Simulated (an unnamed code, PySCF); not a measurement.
Ways to break one bond of O[Si](Br)(Br)Br [tribromo(hydroxy)silane]:

A. O[Si](Br)(Br)Br -> [O][Si](Br)(Br)Br + H atom
B. O[Si](Br)(Br)Br → O[Si](Br)Br + Br atom
C. O[Si](Br)(Br)Br [tribromo(hydroxy)silane] -> Br[Si](Br)Br + [OH] (HO)

Quantity: bond dissociation energy (enthalpy at 298 K, with B3LYP-D3(BJ) rigid-rotor harmonic-oscillator terms), kcal/mol. Geometries: B3LYP-D3(BJ)/def2-TZVP minima from the unnamed code, one conformer each, not searched for the lowest. Frequencies are from the unnamed code or PySCF. Valence correlation only, unless marked. Open shells are spin-unrestricted. Spin-orbit coupling is left out. The frozen core is the preceding noble-gas configuration, with the filled d and f shells of earlier blocks. Non-relativistic. CBS marks a two-point X^-3 extrapolation of the correlation energy; Hartree-Fock from the larger set. The bracket is a focal-point correction in the basis named.

Q: Rank them by bond dissociation energy at RI-MP2/CBS(def2-TZVPP,def2-QZVPP)+[CCSD(T)-MP2]/def2-TZVPP (unnamed code), lowest first.

A: B (96.4 kcal/mol), A (123.9 kcal/mol), C (126.9 kcal/mol)
